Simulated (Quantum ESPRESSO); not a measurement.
Quadrupole interaction in K$_{2}$RbBiCl$_{6}$

```
BiK2RbCl6
1.0
    0.00000     5.81151     5.81151
    5.81151     0.00000     5.81151
    5.81151     5.81151     0.00000
K Rb Bi Cl
2 1 1 6
Cartesian
  8.71727   8.71727   8.71727
  2.90576   2.90575   2.90575
  5.81151   5.81151   5.81151
  0.00000   0.00000   0.00000
  2.71281   5.81151   5.81151
  8.91021   5.81151   5.81151
  5.81151   2.71281   5.81151
  5.81151   8.91021   5.81151
  5.81151   5.81151   2.71281
  5.81151   5.81151   8.91021
```
Geometry: a computed entry of the Materials Project; it was not checked against measured cells. It is K2RbBiCl6 in Fm-3m; whether this form has been observed was not checked. Stability against distortions was not tested.

Computed: field gradients by a PBE PAW density (pw.x of a modified build of Quantum ESPRESSO, JTH datasets) with the all-electron reconstruction of Petrilli and co-workers, 25 Ha, k-mesh 4×4×4 through Γ.

```json
[
 {"site": "K (atoms 1, 2)", "site symmetry": "-43m", "Vzz (10²¹ V/m²)": "0", "η_Q": "–", "∣C_Q∣ (MHz)": "0 (³⁹K)"},
 {"site": "Rb (atom 3)", "site symmetry": "m-3m", "Vzz (10²¹ V/m²)": "0", "η_Q": "–", "∣C_Q∣ (MHz)": "0 (⁸⁵Rb)"},
 {"site": "Bi (atom 4)", "site symmetry": "m-3m", "Vzz (10²¹ V/m²)": "0", "η_Q": "–", "∣C_Q∣ (MHz)": "0 (²⁰⁹Bi)"},
 {"site": "Cl (atoms 5, 6, 7, 8, 9, 10)", "site symmetry": "4mm", "Vzz (10²¹ V/m²)": "8.08", "η_Q": "0.00", "∣C_Q∣ (MHz)": "16.0 (³⁵Cl)"}
]
```

Quadrupole moments taken as inputs (sizes, barn, from the tables of PySCF and pymatgen): ³⁹K 0.0585, ⁸⁵Rb 0.276, ²⁰⁹Bi 0.516, ³⁵Cl 0.0817.

Convention: |Vzz| is the largest principal value, η_Q = (Vxx − Vyy)/Vzz, |C_Q| = |eQVzz/h|. Cores are frozen. Against all-electron runs on small test molecules, this scheme's |Vzz| missed by −3 to −9 % on Cl. Static lattice: thermal averaging is not included.
